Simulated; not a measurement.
A thermal frame of Al (fcc), cell Al108, started from the crystal [in the run: it stayed crystalline]. Computed with PBE (plane waves, PAW).

```yaml
plane_wave_cutoff: 420 eV
k-points: one point, (1/4, 1/4, 1/4)
spin: not polarised; no spin-orbit coupling
```

A check of the k-sampling: on the last frame of the same run a denser mesh moved the PBE forces by 0.049 eV/Å rms, the static pressure by 0.08 GPa and the free energy by -4 meV/atom.

```xyz
108
Lattice="12.3864 0.0000 0.0000 0.0000 12.3864 0.0000 0.0000 0.0000 12.3864" Properties=species:S:1:pos:R:3:forces:R:3 pbc="T T T"
Al    0.1551    0.1560    0.0499  -0.009  -0.285   0.159
Al    0.1743    2.2486    1.9121  -0.021  -0.030   0.093
Al    2.2603    0.3699    2.2693   0.063  -0.417  -0.378
Al    2.2073    2.2200   -0.0771  -0.198  -0.593   0.305
Al    0.1833   -0.0472    4.3544  -0.041   0.292  -1.281
Al    0.1665    2.0443    6.1733  -0.102   0.032   0.596
Al    2.1644   -0.1153    6.0474  -0.107   0.623   0.855
Al    2.1676    2.2445    4.1916  -0.006   0.271  -0.039
Al   -0.2657   -0.0376    8.4200   1.048   0.446  -0.782
Al    0.1808    1.7972   10.4985  -0.733   1.086  -0.573
Al    2.2894    0.1603   10.3354  -0.185  -0.887   0.216
Al    2.0115    2.1039    8.5594   0.153   0.194  -0.975
Al    0.0802    4.1490   -0.0776  -0.230   0.260  -0.227
Al    0.1326    6.2405    1.9602  -0.913   0.401  -0.249
Al    2.0799    4.4988    2.0640   0.146  -0.607   0.219
Al    1.9815    6.2155   -0.3566  -0.313   0.388   0.798
Al    0.1409    4.2687    4.1652   0.125  -0.227  -0.541
Al   -0.2114    6.1854    5.8537   0.270   0.283   0.947
Al    1.9403    4.1872    6.2474   1.019   0.273  -0.502
Al    1.8774    6.4675    4.0676   1.050  -0.546   0.428
Al    0.2512    4.3929    8.1026  -1.025  -0.484   0.415
Al   -0.1779    6.3376   10.0606   0.549   0.257   0.858
Al    2.1298    4.3185   10.1784  -0.630  -0.595   0.299
Al    2.0280    6.4447    8.3263  -0.056   0.319  -0.347
Al   -0.0222    8.2459   -0.0940  -0.147   0.081   0.402
Al    0.1005   10.7241    1.9380   0.202  -1.119   0.781
Al    1.7896    8.3938    2.2030   0.671   0.198  -0.735
Al    2.2746   10.4575    0.4412   0.111   0.090  -0.708
Al    0.2707    8.5465    4.3276  -1.146   0.276  -0.340
Al   -0.2337   10.5664    6.1975   0.805  -0.680   0.520
Al    2.0502    8.4184    6.2043   0.601  -0.252   0.522
Al    2.3922   10.3364    4.2046  -0.477   0.482  -0.380
Al    0.0356    8.6600    8.1104  -0.041  -0.522   0.356
Al    0.0185   10.5046   10.4869   0.648   0.305  -0.035
Al    1.9262    8.5374   10.4161   0.646  -0.007  -0.327
Al    2.1393   10.4520    8.1503  -0.326  -0.040   0.639
Al    4.2317    0.0171   -0.1276   0.095   0.337   0.601
Al    4.2630    2.5155    2.1457  -0.927  -1.302   0.298
Al    6.1894    0.2306    2.1847  -0.007  -0.112  -0.155
Al    6.2041    2.2944    0.3003   0.224  -0.608  -0.803
Al    4.1907    0.1606    4.3321   0.291   0.031  -0.323
Al    4.1056    2.4083    6.2405  -0.555  -0.753  -0.074
Al    6.1709   -0.0462    6.2661   0.284   0.568   0.228
Al    6.2590    2.1727    4.3399   0.231   0.011  -0.249
Al    4.0100    0.1121    8.2097  -0.052   0.235  -0.269
Al    4.3050    2.2524   10.3711  -0.273   0.056   0.186
Al    6.0503    0.1232   10.0599   0.683   0.515   0.326
Al    6.0236    2.1257    8.2132   0.494   0.039   0.111
Al    3.8132    4.1990    0.0977   1.191   0.747  -0.515
Al    4.2155    6.3345    2.1861  -0.080   0.537  -0.197
Al    6.1088    4.2200    2.0729   1.271   1.069   0.028
Al    6.2791    6.3568    0.1173  -0.271  -0.149   0.153
Al    4.3510    4.4361    4.0337  -0.652  -0.127   1.052
Al    4.2318    6.3688    6.4875  -0.053  -0.099  -0.876
Al    6.1283    4.1064    6.3242   0.247   0.571   0.010
Al    6.3497    6.3807    4.3026  -0.783   0.301  -0.121
Al    4.0175    4.3879    8.3030   0.442  -0.432  -0.144
Al    4.0399    6.2271   10.3736   0.882   0.083   0.303
Al    6.2238    4.2143   10.6857  -0.232   0.315  -0.414
Al    6.5336    6.1349    8.6219  -0.586   0.334  -0.237
Al    4.1002    8.1831    0.1141  -0.199   0.224  -0.171
Al    4.4715   10.2643    2.2435  -0.600   0.842  -0.243
Al    6.3888    8.6579    1.6765  -0.038  -0.497   0.512
Al    6.4043   10.6939   -0.4373   0.069  -0.336   1.123
Al    4.2240    8.4500    4.2625   0.373  -0.720   0.137
Al    4.2098   10.3221    6.4031  -0.043  -0.186  -0.408
Al    6.3164    8.3704    6.3306  -0.105  -0.212  -0.084
Al    6.3554   10.5302    4.2923  -0.078  -0.334  -0.441
Al    4.2480    8.1012    8.4726   0.193   0.927  -0.046
Al    4.2587   10.3019   10.3742  -0.946  -0.170  -0.048
Al    6.2517    8.3583   10.5337  -0.074  -0.184  -0.328
Al    6.0720   10.5098    8.3584   0.577  -0.643  -0.255
Al    8.3328    0.1683    0.1823   0.004   0.437  -0.532
Al    8.5931    2.4930    1.9528  -0.344  -0.562   0.722
Al   10.4892   -0.0883    1.9506  -0.467   0.972   0.469
Al   10.2740    2.4141   -0.1830   0.610  -0.450   0.171
Al    8.4112    0.2678    4.0367   0.067   0.010  -0.138
Al    8.3296    2.0984    6.3750  -0.238   0.494  -0.707
Al   10.3700    0.0649    5.9397  -0.455   0.382   0.242
Al   10.8640    2.2346    3.9723  -0.921  -0.805   0.018
Al    8.4663    0.1871    8.0796  -0.497  -0.345   0.785
Al    8.2046    2.2781   10.4327  -0.122  -0.850   0.164
Al   10.3576   -0.0286   10.3101  -0.663   0.504   0.648
Al   10.4617    2.2330    8.1897   0.199  -0.070  -0.080
Al    8.3232    4.3887    0.0487  -0.119  -0.006   0.196
Al    8.2938    6.6644    2.2537  -0.612  -1.504  -1.441
Al   10.4209    4.4488    2.3570  -0.108   0.013  -0.548
Al   10.2641    6.2613    0.0304   0.793   0.037   0.254
Al    8.1374    4.4381    4.1235   0.118  -0.643  -0.456
Al    8.1609    5.9934    6.3082   0.297   0.573   0.429
Al   10.2018    4.1782    5.8226   0.421  -0.023   0.553
Al   10.2575    6.6458    3.9654   0.490  -0.563   0.337
Al    8.2323    4.0203    8.5261  -0.036   0.491  -0.704
Al    8.3661    6.4976   10.6672  -0.119  -0.301  -1.135
Al   10.5051    4.1911   10.0771   0.077  -0.016   0.585
Al   10.4026    6.2583    8.2267  -0.580   0.083  -0.613
Al    8.4274    8.5128   -0.0474  -0.400  -0.253  -0.025
Al    8.2997   10.5656    2.0367   0.006  -0.059   0.393
Al   10.3197    8.3812    1.9289   0.771   0.406   0.182
Al   10.2484   10.3001   -0.0281   0.668   0.955   0.070
Al    8.2031    8.3770    3.9889  -0.025   1.345   1.208
Al    8.2555   10.3866    6.2592   0.265  -0.021  -0.198
Al   10.3760    8.1865    6.1311  -0.371   0.557   0.271
Al   10.4430   10.2004    4.1351  -0.405   0.315  -0.458
Al    8.4158    8.2924    8.1772  -0.214  -0.101   0.258
Al    8.3424   10.3665   10.1228  -0.327   0.316   0.075
Al   10.4960    8.6853   10.2337  -0.334  -1.190  -0.232
Al   10.2343   10.4698    8.2173   0.170  -0.272  -0.424
```

**Question.** At which temperature was this frame sampled?
A. 250 K
B. 710 K
C. 420 K
D. 1210 K

**Answer.** B, 710 K. The rms force component is 0.51 eV/Å.
